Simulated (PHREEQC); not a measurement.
Predominance of Cu at 25 °C: total Cu 2e-06 mol/kgw, in an inert sodium salt; pH is set by adding NaOH or an inert acid, and the ionic strength runs from 0.10 to 0.24 mol/kgw over the map. No CO2 enters from the air. The second axis is pe, inside the stability field of water, with full redox equilibrium. The run lets Tenorite, CuMetal, Cuprite precipitate or redissolve, and no other solid.  Each point names the form that holds most of the Cu.

Equilibrium calculation in PHREEQC: ion-association model, wateq4f.dat.

### Question
At pe = -3, how does the predominant form change with pH (grid from 4 to 13, step 1)?

### Answer
CuMetal (solid) at pH 4 to 10; Cuprite (solid) at pH 11 to 13.

Phases and species missing from the database can't appear, and slow reactions may keep a real system off this map.
